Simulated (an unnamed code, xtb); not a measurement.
Energy landscape of H2Ge, singlet: symmetric bend, bond length relaxed. Scanned: H-Ge-H angle. Other coordinates (Ge-H bond length) were minimised at B3LYP/def2-TZVP. Each profile is relative to its own lowest point.

```json
[
 {"a / °": "159.91", "A": "57.0", "B": "53.9", "C": "52.0"},
 {"a / °": "151.55", "A": "45.5", "B": "43.3", "C": "40.9"},
 {"a / °": "139.77", "A": "30.5", "B": "29.3", "C": "27.9"},
 {"a / °": "128.83", "A": "19.0", "B": "18.2", "C": "17.8"},
 {"a / °": "119.47", "A": "11.0", "B": "10.6", "C": "10.7"},
 {"a / °": "109.29", "A": "4.7", "B": "4.5", "C": "4.8"},
 {"a / °": "99.07", "A": "1.0", "B": "0.9", "C": "1.1"},
 {"a / °": "90.32", "A": "0.0", "B": "0.0", "C": "0.0"},
 {"a / °": "78.77", "A": "2.1", "B": "2.4", "C": "2.2"},
 {"a / °": "71.93", "A": "5.3", "B": "5.8", "C": "5.9"},
 {"a / °": "60", "A": "14.1", "B": "14.8", "C": "17.8"}
]
```

Energies in kcal/mol.

Assign the columns to these levels of theory: GFN1-xTB (xtb); the unnamed code with FIC MRCISD+Q on CASSCF(6,6)/aug-cc-pVDZ, cores with 3d frozen; restricted B3LYP/aug-cc-pVDZ in the unnamed code.

A is RKS-B3LYP/aug-cc-pVDZ; B is MRCISD+Q/aug-cc-pVDZ; C is GFN1-xTB.

The scan ran from 180.0 to 60.0; beyond the range shown the relaxed coordinates jump or full CI changes its symmetry label.
